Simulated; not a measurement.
Molecule: C2H2, net charge 0, singlet state. SMILES: [C]=C
Geometry: optimised at B3LYP-D3(BJ)/def2-TZVP.

Quantity: vertical electron affinity (to the doublet state of charge -1; a negative value means that the extra electron is unbound and the number depends on the basis; each state is the SCF solution reached for its spin; for the singlet the Hartree-Fock reference is unstable and T1 is 0.017), in eV. Correlated levels leave the core frozen unless marked. UHF or UKS for open shells. No spin-orbit coupling. No relativistic terms. Anions need diffuse functions: aug- sets have them; def2-D sets add few. CBS(X,Y): correlation extrapolated as X^-3; Hartree-Fock from the larger set.

```csv
level,program,vertical electron affinity (eV)
HF/aug-cc-pVQZ,unnamed code,-0.20
wB97M-V/def2-TZVPD,unnamed code,0.25
```

### Question
Estimate the value at CCSD(T)/CBS(def2-TZVPPD,def2-QZVPPD) as computed with an electronic-structure code.

### Answer
0.33 eV, so wB97M-V/def2-TZVPD differs from it by -0.08 eV.
